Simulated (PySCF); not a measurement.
Gas-phase reaction: 2 BH2F + 2 H ⇌ B2H6 + F2

Method: PySCF energies plus ideal-gas RRHO corrections (1 bar). † marks an energy on the PBE0/def2-TZVP geometry and frequencies; other levels use their own. CCSD(T) freezes the core. 6-31G* has spherical d functions here. Open shells (unrestricted): H (multiplicity 2); the rest are closed-shell singlets. B3LYP is the form with VWN-RPA correlation. BH2F: computed as isolated molecules; such fragments, hydroxides, amides, oligomers or adducts are transient or little studied in the gas. CCSD(T) isn't extrapolated to the basis-set limit.

PBE0/def2-QZVP† gives ΔH°(298 K) = 212 kJ.

Problem. What do CCSD(T)/def2-SVP†, B3LYP/6-31G*, BLYP/def2-TZVP† give?

Solution. CCSD(T)/def2-SVP†: 255 kJ; B3LYP/6-31G*: 220 kJ; BLYP/def2-TZVP†: 211 kJ. For scale, ΔH°(298 K) is 212 kJ at this level, 220 kJ at ωB97M-V/def2-TZVP†, and runs from 65 to 449 kJ over the 20 levels computed.
